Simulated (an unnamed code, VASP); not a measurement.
## HfCl2 (2H-HfCl2, 1 layer) in two plane-wave programs

One calculation is typed for both programs; each brings its own data sets. How far apart do they land? The structure shown is the start of the unnamed-code relaxation below; VASP solves that cell, so the two are compared at the walk's first step.

Program: the unnamed code. Level of theory: plane waves, with VASP 6.6.1 beside it; PBE. Results are calculated unless marked as measured.

### Step 1. Starting point

The cell holds 3 atoms: 2 Cl and 1 Hf. Cell: a = 3.561 Å, b = 3.561 Å, c = 25.508 Å, α = 90.0°, β = 90.0°, γ = 120.0°. Vacuum lies along c.

### Step 2. The unnamed code: relaxation, PBE

The unnamed code runs on its default PAW (the set named soft_2) files.

The two programs are compared at the cell with which this relaxation starts, whose forces are those of its first step.

File input.yaml:

```yaml
crystal:
  lattice:
    - [3.5607, 0.0, 0.0]
    - [-1.78035, 3.0836566553, 0.0]
    - [0.0, 0.0, 25.5084534599]
  atoms:
    - { symbol: Cl, position: [0.3333333333, 0.6666666667, 0.4312295929] }
    - { symbol: Hf, position: [0.0, 0.0, 0.5] }
    - { symbol: Cl, position: [0.3333333333, 0.6666666667, 0.5687704071] }
kpoints:
  mp_grid: { grid: [12, 12, 1] }
hamiltonian:
  xc: pbe
scf:
  occupations: { method: fermi_dirac, width: 0.05 }
  convergence: { dr2_threshold: 1.0e-08 }
efield:
  axis: 3
  dipole_correction: true
  ramp_position: 0.97
  ramp_width: 0.04
relax:
  f_tol: 0.01
  cell: { fix: [c, alpha, beta] }
output:
  write_potential: true
  write_density: true
  volumetric_format: npy
```

Command:

```sh
$ dft run input.yaml --threads 4 --pin off --max-ram 8192MiB --backend cpu --events-out ev --progress --plain --runs-dir out
```

Numbers of over 12 decimals in the logs are rounded to 6 here.

The log of the run:

```text
Warning: relax.cell: scf.convergence.dr2_threshold = 1e-8 eV is looser than the 3e-10 eV advised for a relaxation that steers and ends on the stress (1e-10 eV for each atom of the cell: 3). What an SCF threshold leaves in a stress goes as its square root, and in the free energy as the threshold itself, and one threshold admits the most on a small cell: [figures from the program's tests cut] Set scf.convergence.dr2_threshold to 3e-10 eV or tighter. The threshold is an SCF's pass mark: one that does not reach it within its budget of iterations ends unconverged, or closes short of it on a stop that the run arms, and scf.convergence.dr2_threshold's page says what that costs each kind of run
Engine: dft, aarch64-unknown-linux-gnu
Pseudopotentials: kind: paw
Pseudopotential: Cl, paw, valence charge 7, recommended cutoff 420 eV (normal), Cl.paw
Pseudopotential: Hf, paw, valence charge 26, recommended cutoff 420 eV (normal), Hf.paw
Functional definition: PBE
  parameter kappa = 0.804
  parameter beta = 0.066725
  exchange = pbe_x(kappa = kappa, mu = beta*pi^2/3)
  correlation = pbe_c(beta = beta)
Crystal: 3 atoms, lattice volume = 280.082 Å³
Basis set: ecut = 420 eV, 5395 PW (Γ), exchange–correlation on 48×48×360 points (8 copies of the dense FFT grid, shifted against one another)
Bands: 24, of which v1, the nominal top of the filled ones, is band 20 counted from 1 (19 counted from 0)
Symmetry: 6 space group operations
k-points: 19 of 144 (time reversal used)
Non-local potential: Cl, projectors of the file, l = 0: 2, l = 1: 2, l = 2: 2
Non-local potential: Hf, projectors of the file, l = 0: 3, l = 1: 2, l = 2: 2, l = 3: 3
PAW form: soft (Blöchl's): semilocal exchange-correlation on the pseudo side does not see the compensation charge
PAW one-centre angular grid: Cl, 110 points (default); XC on 64 Gauss nodes
PAW one-centre angular grid: Hf, 590 points (default); XC on 64 Gauss nodes
Initial density: superposition of atomic densities (neutral atoms: chi_scale 0, normalization atom), corrected by the library's trained network
Initial wavefunctions: pseudopotential atomic-orbital guess
Functional: x = pbe(κ = 0.804, μ = 0.219515), c = pbe(β = 0.066725)
SCF iter   1: F=—  HF=-17884.580421 eV  |F-HF|=—  |Δ(HF+E_count)|=         —  Δρ=2.34e-3  dr2=2.14e-2  ethr=1.77e-3  p=-0.000 e·Å  D=-1.45e-6 V/Å  ΔV_dip=0.00 eV  dr2_dipole=2.11e-8  V_vac-E_F(+/−)=3.78/3.78 eV  ⟨swp⟩=7.2  Hψ=2188  notcnv=0
efield: sawtooth ramp at fractional position 0.9700 (set: `efield.ramp_position`, or a place that a band, a saddle search or an elastic batch's reference lends), width 0.0400; the density the first Hamiltonian is built on has a dipole p = -0.000 e·Å; the dipole correction subtracts the counter field D = -1.45e-6 V/Å, which shifts the + side's vacuum level by +0.00 eV against the − side's; the planar-averaged density in the ramp window peaks in size at 2.8e-6 e/Å³
preconditioner: auto → none  [insulator: Δε(μ)=1.106 eV  Ē_g=12.396 eV  σ=0.050 eV  W_gap=1.00  n_scr=16 (ndim 8)  ℏωp=12.6 eV  f_vac=0.738  D(μ)=0.00/eV (n_scr^D=0)  ε∞_Penn≈2.0]
SCF iter   2: F=—  HF=-17884.580368 eV  |F-HF|=—  |Δ(HF+E_count)|=   5.28e-5  Δρ=1.19e-3  dr2=8.44e-3  ethr=5.36e-5  p=-0.000 e·Å  D=-8.40e-5 V/Å  ΔV_dip=0.00 eV  dr2_dipole=1.68e-7  V_vac-E_F(+/−)=3.53/3.52 eV  ⟨swp⟩=2.1  Hψ=996  notcnv=0
SCF iter   3: F=—  HF=-17884.580520 eV  |F-HF|=—  |Δ(HF+E_count)|=   1.52e-4  Δρ=6.63e-4  dr2=2.58e-3  ethr=2.11e-5  p=0.000 e·Å  D=9.73e-5 V/Å  ΔV_dip=-0.00 eV  dr2_dipole=2.57e-7  V_vac-E_F(+/−)=3.61/3.62 eV  ⟨swp⟩=2.0  Hψ=660  notcnv=0
SCF iter   4: F=—  HF=-17884.580718 eV  |F-HF|=—  |Δ(HF+E_count)|=   1.97e-4  Δρ=2.81e-4  dr2=2.72e-4  ethr=6.45e-6  p=-0.000 e·Å  D=-8.71e-5 V/Å  ΔV_dip=0.00 eV  dr2_dipole=1.96e-7  V_vac-E_F(+/−)=3.54/3.54 eV  ⟨swp⟩=2.0  Hψ=575  notcnv=0
SCF iter   5: F=—  HF=-17884.580922 eV  |F-HF|=—  |Δ(HF+E_count)|=   2.04e-4  Δρ=8.19e-5  dr2=3.51e-5  ethr=6.81e-7  p=0.001 e·Å  D=3.97e-4 V/Å  ΔV_dip=-0.01 eV  dr2_dipole=4.18e-6  V_vac-E_F(+/−)=3.50/3.51 eV  ⟨swp⟩=2.0  Hψ=597  notcnv=0
SCF iter   6: F=—  HF=-17884.580952 eV  |F-HF|=—  |Δ(HF+E_count)|=   3.04e-5  Δρ=4.41e-5  dr2=3.19e-5  ethr=8.77e-8  p=-0.001 e·Å  D=-4.98e-4 V/Å  ΔV_dip=0.01 eV  dr2_dipole=6.65e-6  V_vac-E_F(+/−)=3.50/3.49 eV  ⟨swp⟩=2.3  Hψ=828  notcnv=0
SCF iter   7: F=—  HF=-17884.580949 eV  |F-HF|=—  |Δ(HF+E_count)|=   3.16e-6  Δρ=1.54e-5  dr2=1.86e-6  ethr=7.98e-8  p=-0.000 e·Å  D=-1.14e-4 V/Å  ΔV_dip=0.00 eV  dr2_dipole=3.52e-7  V_vac-E_F(+/−)=3.50/3.49 eV  ⟨swp⟩=2.0  Hψ=528  notcnv=0
[...]
efield: sawtooth ramp at fractional position 0.9700 (set: `efield.ramp_position`, or a place that a band, a saddle search or an elastic batch's reference lends), width 0.0400; the density the first Hamiltonian is built on has a dipole p = 0.000 e·Å; the dipole correction subtracts the counter field D = 4.02e-6 V/Å, which shifts the + side's vacuum level by -0.00 eV against the − side's; the planar-averaged density in the ramp window peaks in size at 9.6e-8 e/Å³
[...]
Initial wavefunctions: pseudopotential atomic-orbital guess (no wavefunctions were taken with the density)
iter 1 solved again at ethr=3.49e-8 eV; its pass at ethr=3.10e-3 eV (dr2=1.40e-5 eV) is discarded
SCF iter   1: F=—  HF=-17884.894860 eV  |F-HF|=—  |Δ(HF+E_count)|=         —  Δρ=3.64e-5  dr2=3.84e-7  ethr=3.49e-8  p=-0.000 e·Å  D=-3.51e-6 V/Å  ΔV_dip=0.00 eV  dr2_dipole=2.27e-10  V_vac-E_F(+/−)=3.26/3.26 eV  ⟨swp⟩=5.0  Hψ=4054  notcnv=0
efield: sawtooth ramp at fractional position 0.9700 (set: `efield.ramp_position`, or a place that a band, a saddle search or an elastic batch's reference lends), width 0.0400; the density the first Hamiltonian is built on has a dipole p = -0.000 e·Å; the dipole correction subtracts the counter field D = -3.51e-6 V/Å, which shifts the + side's vacuum level by +0.00 eV against the − side's; the planar-averaged density in the ramp window peaks in size at 9.5e-8 e/Å³
preconditioner: auto → none  [insulator: Δε(μ)=1.055 eV  Ē_g=12.792 eV  σ=0.050 eV  W_gap=1.00  n_scr=16 (ndim 8)  ℏωp=13.3 eV  f_vac=0.737  D(μ)=0.00/eV (n_scr^D=0)  ε∞_Penn≈2.1]
SCF iter   2: F=—  HF=-17884.894796 eV  |F-HF|=—  |Δ(HF+E_count)|=   6.40e-5  Δρ=2.88e-5  dr2=1.11e-6  ethr=9.59e-10  p=0.000 e·Å  D=5.60e-6 V/Å  ΔV_dip=-0.00 eV  dr2_dipole=1.05e-9  V_vac-E_F(+/−)=3.26/3.26 eV  ⟨swp⟩=3.7  Hψ=1158  notcnv=0
SCF iter   3: F=—  HF=-17884.894795 eV  |F-HF|=—  |Δ(HF+E_count)|=   2.29e-7  Δρ=1.22e-5  dr2=2.03e-7  ethr=9.59e-10  p=-0.000 e·Å  D=-1.03e-5 V/Å  ΔV_dip=0.00 eV  dr2_dipole=2.54e-9  V_vac-E_F(+/−)=3.26/3.26 eV  ⟨swp⟩=2.0  Hψ=836  notcnv=0
SCF iter   4: F=—  HF=-17884.894795 eV  |F-HF|=—  |Δ(HF+E_count)|=   9.12e-8  Δρ=6.76e-6  dr2=2.08e-7  ethr=5.07e-10  p=0.000 e·Å  D=1.97e-5 V/Å  ΔV_dip=-0.00 eV  dr2_dipole=1.12e-8  V_vac-E_F(+/−)=3.26/3.26 eV  ⟨swp⟩=2.8  Hψ=830  notcnv=0
SCF iter   5: F=—  HF=-17884.894795 eV  |F-HF|=—  |Δ(HF+E_count)|=   1.86e-8  Δρ=2.97e-6  dr2=1.79e-8  ethr=5.07e-10  p=-0.000 e·Å  D=-1.02e-5 V/Å  ΔV_dip=0.00 eV  dr2_dipole=2.52e-9  V_vac-E_F(+/−)=3.26/3.26 eV  ⟨swp⟩=2.0  Hψ=580  notcnv=0
SCF iter   6: F=-17884.894795 eV  HF=-17884.894795 eV  |F-HF|=1.92e-9  |Δ(HF+E_count)|=   3.86e-9  Δρ=1.71e-6  dr2=5.69e-9  ethr=2.50e-11  p=0.000 e·Å  D=5.02e-6 V/Å  ΔV_dip=-0.00 eV  dr2_dipole=8.60e-10  V_vac-E_F(+/−)=3.26/3.26 eV  ⟨swp⟩=11.2  Hψ=3453  notcnv=0
SCF 6 converged in 6 iterations: F = -17884.894795 eV  dr2 = 5.69e-9
relax step   6: F+E_penalty+E_count = -17884.89479542 eV  Δ(F+E_penalty+E_count) = +6.618e-4 eV  max|allowed force component| = 3.368e-3 eV/Å  Δτ_max = 0.0000 Å  P = +0.006 GPa  Ω = 247.664 Å³  fix = [c, alpha, beta]  reactions: c +0.008 GPa  stress off target by 5.47e-3 GPa on what of the cell is left free  SCF on the basis re-selected at this cell (its energy is not comparable with the rows above)  (6 SCF iters)
basis re-selected at this cell: Δ(F+E_penalty+E_count) = +6.618e-4 eV, ΔP = -0.000 GPa vs the last step (what re-selecting the basis moved, of the pressure what is left beyond the Pulay correction that the steps carried, after the strain that the cell walked since its last selection, with what the two solves' SCF thresholds leave and, on support functions, any second-order correction that the steps lacked; it is no m [...]
SCF converged after 6 iterations
Free energy (F): -17884.894795 eV
Harris-Foulkes:  -17884.894795 eV  (|F-HF|=1.92e-9)
Internal energy: -17884.894793 eV  (E = F + TS)
E sigma→0 (E₀):  -17884.894794 eV
Entropy (-TS):   -0.000003 eV (-0.001 meV/atom)
Fermi energy:    0.709896 eV
Dipole field:    D = -0.000030 V/Å  (p = -0.000042 e·Å, saw-weighted, corrected)
Work function:   Φ+ = 3.2616 eV   Φ− = 3.2608 eV
Levels:          The Fermi level and band energies are counted from a zero that moves with the ramp; work functions are not
--- Per-component energies (eV) ---
  E_band       = -629.387531
  E_kinetic    = 746.100510
  E_local      = -51734.391474  (includes V_loc(G=0)·N_el)
  E_nonlocal   = -1187.971864
  E_hartree    = 25311.664951
  E_xc         = -513.998408
  E_vxc        = -510.230483  (∫ρ·V_xc dr)
  E_paw        = -8244.340596  (= ΣΔE_a)
  E_vpaw       = 1433.779502  (= ΣTr[D̂ρ^β])
  E_aug_tail   = 0.000177  (compensation charges beyond the density's cutoff)
  E_efield     = 0.000000  (sawtooth field / dipole correction)
  E_vefield    = 0.000310  (∫n·V_field dr)
  E_ewald      = 17738.041911
  E_smearing   = -0.000003  (= −TS)
  E_closure    = -0.000000  (closes the sum)
  Σ components = -17884.894795   (vs F -17884.894795, Δ=0.00e0)
--- Forces (eV/Å), atoms counted from 1 ---
  atom   1  Cl    -0.00000000    -0.00000000    -0.00336261
  atom   2  Hf    -0.00000000    -0.00000000     0.00001101
  atom   3  Cl     0.00000000    -0.00000000     0.00336822
  max |Σ_I F_I| component: 1.66e-5 eV/Å
--- Stress (GPa, compression-positive) ---
        0.005469       0.000000      -0.000000
        0.000000       0.005469       0.000000
       -0.000000       0.000000       0.007517
  P = ⅓ Tr σ = 0.0062 GPa (0.062 kbar)
--- Band table (eV; the first three rows and the last of 19) ---
  k-point 0: bands = [... 16 lower, -4.4448, -4.1920, -4.1920, -0.5710, 1.5921, 1.5921, 2.0251, 2.5943]
  k-point 1: bands = [... 16 lower, -4.4463, -4.3691, -4.2782, -0.5479, 1.4530, 1.6944, 2.3873, 2.4968]
  k-point 2: bands = [... 16 lower, -4.7698, -4.4986, -4.4569, -0.5653, 1.3174, 2.0170, 2.4341, 2.9727]
  k-point 18: bands = [... 16 lower, -6.0696, -5.8298, -5.3338, 0.2424, 2.6638, 2.7941, 3.2422, 4.4764]
--- Relaxed structure (5 steps of the walk, 5 accepted, 1 SCFs on fresh bases) ---
  F+E_penalty+E_count = -17884.89479542 eV   max|allowed force component| = 3.368e-3 eV/Å   (the final SCF, on the basis selected at the relaxed cell)
  cell:  # Å, volume = 247.6642 Å³
    - [3.348299, 0.0, 0]
    - [-1.674150, 2.899712, 0]
    - [0, 0, 25.5084534599]
  atoms:
    - { symbol: Cl, position: [0.333333, 0.666667, 0.432128] }
    - { symbol: Hf, position: [0, -2.8783559898885975e-17, 0.500000] }
    - { symbol: Cl, position: [0.333333, 0.666667, 0.567872] }
```

Wall time 14 s (4 threads of Arm Neoverse V2, shared host); peak memory 0.56 GiB.

(Part 1 of 2 ends here.)

[Lines on the potential files, build, host, timing and source positions are cut from VASP's logs without a mark.]

[Logs are printed without paths, hosts, clocks, repeated set-up lines and the standing remarks that a program may print on its own settings, such as how far it seeks lower states.]

[Hosts, paths, dates, database ids (printed as entryN), source tags and the programs' standing remarks are cut or masked in the printed files.]

[VASP runs that did not converge can be left out without a line of their own.]
